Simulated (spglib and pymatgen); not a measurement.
Space group R-3m, hexagonal axes (No. 166); a = 4.5988 Å, b = 4.5988 Å, c = 20.9687 Å, α = 90.00°, β = 90.00°, γ = 120.00°

```csv
atom,site,symmetry,x,y,z
K,3b,-3m,0.0000,0.0000,0.5000
Na,3a,-3m,0.0000,0.0000,0.0000
B,6c,3m,0.0000,0.0000,0.2613
H,6c,3m,0.0000,0.0000,0.3197
H,18h,.m,0.3762,0.1881,0.0920
```

**Question.** Which reflections appear in the electron diffraction pattern down [100]?

**Answer.** one of each Friedel pair, out to 0.60 1/Å (kinematic intensities, thin crystal, no double diffraction; above 0.5 % of the strongest):

```json
[
 {"hkl": "003", "g (1/Å)": "0.143", "d (Å)": "6.990", "I (%)": "2.3"},
 {"hkl": "0 1 -1", "g (1/Å)": "0.256", "d (Å)": "3.913", "I (%)": "5.2"},
 {"hkl": "012", "g (1/Å)": "0.269", "d (Å)": "3.723", "I (%)": "2.4"},
 {"hkl": "006", "g (1/Å)": "0.286", "d (Å)": "3.495", "I (%)": "2.2"},
 {"hkl": "0 1 -4", "g (1/Å)": "0.315", "d (Å)": "3.171", "I (%)": "100"},
 {"hkl": "015", "g (1/Å)": "0.346", "d (Å)": "2.888", "I (%)": "14"},
 {"hkl": "0 1 -7", "g (1/Å)": "0.418", "d (Å)": "2.394", "I (%)": "0.6"},
 {"hkl": "009", "g (1/Å)": "0.429", "d (Å)": "2.330", "I (%)": "3.3"},
 {"hkl": "018", "g (1/Å)": "0.457", "d (Å)": "2.189", "I (%)": "43"},
 {"hkl": "021", "g (1/Å)": "0.504", "d (Å)": "1.982", "I (%)": "8.8"},
 {"hkl": "0 2 -2", "g (1/Å)": "0.511", "d (Å)": "1.956", "I (%)": "5.5"},
 {"hkl": "024", "g (1/Å)": "0.537", "d (Å)": "1.862", "I (%)": "27"},
 {"hkl": "0 1 -10", "g (1/Å)": "0.539", "d (Å)": "1.855", "I (%)": "4.7"},
 {"hkl": "0 2 -5", "g (1/Å)": "0.556", "d (Å)": "1.799", "I (%)": "1.8"},
 {"hkl": "0 0 12", "g (1/Å)": "0.572", "d (Å)": "1.747", "I (%)": "36"},
 {"hkl": "027", "g (1/Å)": "0.603", "d (Å)": "1.658", "I (%)": "0.8"}
]
```

Structure: Materials Project mp-23758, relaxed with DFT. By spglib and pymatgen, symprec 0.01 Å.
